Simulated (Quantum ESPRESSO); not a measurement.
Field gradients of BeF₂ from the PAW reconstruction of the field gradient on a scalar-relativistic PBE ground state (a modified build of Quantum ESPRESSO, JTH datasets). The input of pw.x:

```
&CONTROL
  calculation = 'scf'
  prefix = 'x'
  pseudo_dir = './pseudo'
  outdir = './out'
  tprnfor = .true.
/
&SYSTEM
  ibrav = 0
  nat = 9
  ntyp = 2
  ecutwfc = 45
  ecutrho = 180
  occupations = 'fixed'
  nbnd = 31
/
&ELECTRONS
  conv_thr = 1e-11
/
ATOMIC_SPECIES
Be 9.012 Be.GGA_PBE-JTH.UPF
F 18.998 F.GGA_PBE-JTH.UPF
CELL_PARAMETERS angstrom
    4.667269832718     0.000000000000     0.000000000000
   -2.333634916359     4.041974241451     0.000000000000
    0.000000000000     0.000000000000     5.182800000000
ATOMIC_POSITIONS crystal
Be     0.465850000000     0.000000000000     0.333333000000
Be    -0.000000000000     0.465850000000     0.666666333333
Be     0.534150000000     0.534150000000    -0.000000333333
F      0.411160000000     0.277280000000     0.222269666667
F      0.722720000000     0.133880000000     0.555603000000
F      0.866120000000     0.588840000000     0.888936333333
F      0.277280000000     0.411160000000     0.777729666667
F      0.133880000000     0.722720000000     0.444396333333
F      0.588840000000     0.866120000000     0.111063000000
K_POINTS automatic
6 6 5 0 0 0
```
Geometry: a computed entry of the Materials Project; it was not checked against measured cells. It is BeF2 in P3₁21; whether this form has been observed was not checked. Stability against distortions was not tested.

Vzz is the sum of three terms, each taken along its main axis: the smooth valence density, the ions (nucleus and frozen core) with the augmentation charges of all other spheres, and the all-electron minus smooth density in the atom's own sphere. The split hangs on the datasets.  Cores are frozen. Against all-electron runs on small test molecules, this scheme's |Vzz| missed by −6 to +4 % (−29 % in KF) on F.

```json
[
 {"site": "F (atoms 4, 5, 6, 7, 8, 9)", "smooth valence density": "-0.269", "ions and other spheres": "0.462", "own sphere": "…", "Vzz (a.u.)": "…"}
]
```

**Question.** Fill in the missing entries.

**Answer.** 
- F (atoms 4, 5, 6, 7, 8, 9), own sphere: 0.874
- F (atoms 4, 5, 6, 7, 8, 9), Vzz (a.u.): 1.066
